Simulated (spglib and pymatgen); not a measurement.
This cell was written in a non-standard basis with a shifted origin.

```cif
data_Nb4O24P6
_chemical_formula_sum 'Nb4 O24 P6'
_space_group_name_H-M_alt 'P 1'
_space_group_IT_number 1
_cell_length_a 15.56416
_cell_length_b 22.06244
_cell_length_c 15.56416
_cell_angle_alpha 19.089
_cell_angle_beta 147.094
_cell_angle_gamma 160.911
loop_
_space_group_symop_operation_xyz
  'x, y, z'
loop_
_atom_site_label
_atom_site_type_symbol
_atom_site_fract_x
_atom_site_fract_y
_atom_site_fract_z
_atom_site_occupancy
Nb1 Nb 0.76976 0.48905 0.37292 1
Nb2 Nb 0.76976 0.27103 0.37292 1
Nb3 Nb 0.76976 0.77103 0.37292 1
Nb4 Nb 0.76976 0.98905 0.37292 1
O1 O 0.91799 0.77366 0.59649 1
O2 O 0.53918 0.31782 0.74624 1
O3 O 0.91250 0.56446 0.99960 1
O4 O 0.00034 0.94226 0.99960 1
O5 O 0.39644 0.81782 0.60350 1
O6 O 0.99333 0.98642 0.52115 1
O7 O 0.39644 0.19562 0.51566 1
O8 O 0.39796 0.53928 0.59649 1
O9 O 0.39796 0.47720 0.52115 1
O10 O 0.14156 0.78288 0.22469 1
O11 O 0.62153 0.48642 0.14935 1
O12 O 0.14308 0.44226 0.14234 1
O13 O 0.54619 0.03928 0.74472 1
O14 O 0.62153 0.97720 0.74472 1
O15 O 0.99333 0.22080 0.00112 1
O16 O 0.14156 0.72080 0.14935 1
O17 O 0.54619 0.27366 0.22469 1
O18 O 0.62702 0.69562 0.74624 1
O19 O 0.91799 0.28288 0.00112 1
O20 O 0.14308 0.06446 0.23018 1
O21 O 0.53918 0.98110 0.23018 1
O22 O 0.00034 0.27898 0.51566 1
O23 O 0.62702 0.77898 0.14234 1
O24 O 0.91250 0.48110 0.60350 1
P1 P 0.05393 0.88004 0.65709 1
P2 P 0.05393 0.44838 0.80458 1
P3 P 0.33810 0.94838 0.08875 1
P4 P 0.48559 0.81170 0.94126 1
P5 P 0.48559 0.38004 0.08875 1
P6 P 0.20142 0.31170 0.65709 1
```

### Question
Reduce this cell to its standard setting and name the space group.

### Answer
Trigonal, point group -3m, Pearson symbol hR34; the primitive cell holds 34 atoms. Sites, in one of the equivalent choices of origin:

Space group R-3c, hexagonal axes (No. 167); a = 8.8163 Å, b = 8.8163 Å, c = 22.0624 Å, α = 90.00°, β = 90.00°, γ = 120.00°

```csv
atom,site,symmetry,x,y,z
Nb,12c,3.,0.0000,0.0000,0.1410
P,18e,.2,0.2842,0.2842,0.7500
O,36f,1,0.2013,0.1720,0.0904
O,36f,1,0.0251,0.1985,0.1938
```

The structure is the DFT-relaxed one (GGA, GGA+U or r2SCAN) of Materials Project entry mp-17242. (spglib and pymatgen; tolerance 0.01 Å.)
